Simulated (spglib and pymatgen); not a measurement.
## Y$_{3}$Cu$_{3}$Sb$_{4}$ in I-43d

Space group I-43d (No. 220); a = b = c = 9.568 Å, α = β = γ = 90.00°

| atom | site | symmetry | x | y | z |
|---|---|---|---|---|---|
| Y | 12b | -4.. | 0.1250 | 0.5000 | 0.2500 |
| Cu | 12a | -4.. | 0.0000 | 0.2500 | 0.3750 |
| Sb | 16c | .3. | 0.1711 | 0.1711 | 0.1711 |

**Question.** Decompose the zone-centre vibrations into irreducible representations and say which are IR or Raman active.

**Answer.** Point group -43m, 20 atoms in the primitive cell, 60 modes. Γ = A1 + 3A2 + 4E + 7T1 + 9T2. Acoustic: T2. IR active: 8T2. Raman active: A1 + 4E + 8T2. Silent: 3A2 + 7T1. (Labels as in phonopy's character tables, standard setting.)

Structure: Materials Project mp-1106051, relaxed with DFT. Worked out with spglib and pymatgen to 0.01 Å.
